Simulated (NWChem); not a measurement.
```tsv
	SMILES	formula	geometry optimised at
A	[NH]=[V]([F])([F])[Cl]	VNHClF2	PBE0/def2-SVP
B	C=C1C[SiH2]O1	C3H6OSi	PBE0/def2-SVP
C	CO/C=N/[SiH3]	C2H7NOSi	PBE0/def2-SVP
D	C=CBN	C2H6BN	B3LYP/6-31G* (spherical d)
```

Rank by dipole moment, lowest first, as NWChem gives it at KT2/6-31G*. Flexible species stand in one conformer each, which need not be the lowest.

C (1.05 D), D (1.76 D), B (2.09 D), A (2.36 D)
